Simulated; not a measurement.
DFT, PBE, plane waves, the program's default PAW files, spin-polarised: K2MnF4, supercell, atoms displaced (from the phase in space group 139, mp-557610) (F4K2Mn), 7 atoms, spin-polarised from a ferromagnetic start (5 μB on Mn). Basis and mesh were picked for this test and aren't claimed converged.

| Quantity | Result |
|---|---|
| cell | 7.23, 7.23, 7.23 Å; 146.6, 146.6, 48° |
| distance to the nearest atom | 2.01 to 2.56 Å |
| task | single point |
| k mesh | 4×4×6 |
| hamiltonian.xc | pbe |
| kind of files | paw |
| scf.occupations.method | fermi_dirac |
| scf.occupations.width | 0.05 eV |
| output.forces | true |
| magnetization.spin_polarized | true |
| binding of workers (--pin) | off |
| k-point pools (--kpoint-pools) | 1 |
| memory maximum (--max-ram) | 8GiB |
| accuracy | medium (default) |
| basis.precision | auto (default) |
| basis.xc_grid | 2 (default) |
| scf.eigensolver.kind | auto (default) |
| scf.convergence.dr2_threshold | 1e-07 (default) |
| scf.lower_state_search | light (default) |
| k-points after symmetry (for each spin) | 52 |
| bands at the start | 40 |
| electrons | 61 |
| plane waves at Γ | 2195 |
| cutoff (eV) | 420 |
| FFT grid | 30×30×50 |
| symmetry operations | 1 |

Settings of this run: scf.mixing.algorithm = anderson, scf.mixing.preconditioner = auto, scf.mixing.ndim = 1, scf.algorithm = auto; 4 threads.

```tsv
iteration	dr2 (eV)	Hψ
1	6.70e1	18961
2	7.23e0	10757
3	2.18e0	7680
4	1.03e0	5287
5	5.55e-1	4826
6	3.12e-1	5231
7	1.81e-1	4862
8	1.07e-1	4941
9	6.51e-2	4913
10	4.01e-2	5116
11	2.50e-2	4568
12	1.57e-2	4429
13	9.93e-3	4168
14	6.31e-3	4171
…	…	…
21	2.80e-4	4168
22	1.80e-4	4163
23	1.16e-4	4161
24	7.48e-5	4168
25	4.82e-5	4176
26	3.12e-5	4160
27	2.02e-5	4160
28	1.31e-5	4160
…	…	…
33	1.52e-6	4160
34	9.94e-7	4160
35	6.50e-7	4160
36	4.26e-7	4161
37	2.80e-7	4160
38	1.84e-7	4160
39	1.22e-7	4161
40	8.02e-8	9006
```

It converged after 40 SCF iterations (all cycles of the run, searches included).

Problem. Which change of one setting makes this cycle converge in far fewer steps?

Solution. This is not unique; one that fits is scf.mixing.ndim = 16 (13 SCF iterations (all cycles of the run, searches included)) or scf.mixing.ndim = not set (15 SCF iterations (all cycles of the run, searches included)), all else kept. The other changes of this size gave: scf.mixing.ndim = 4 (17). The first change moves the result by: energy under 0.001 meV/atom, forces (largest component) 0.055 meV/Å, magnetization under 0.001 μB/atom, absolute magnetization under 0.001 μB/atom. Counts are of single runs.

Keys are those of the program.
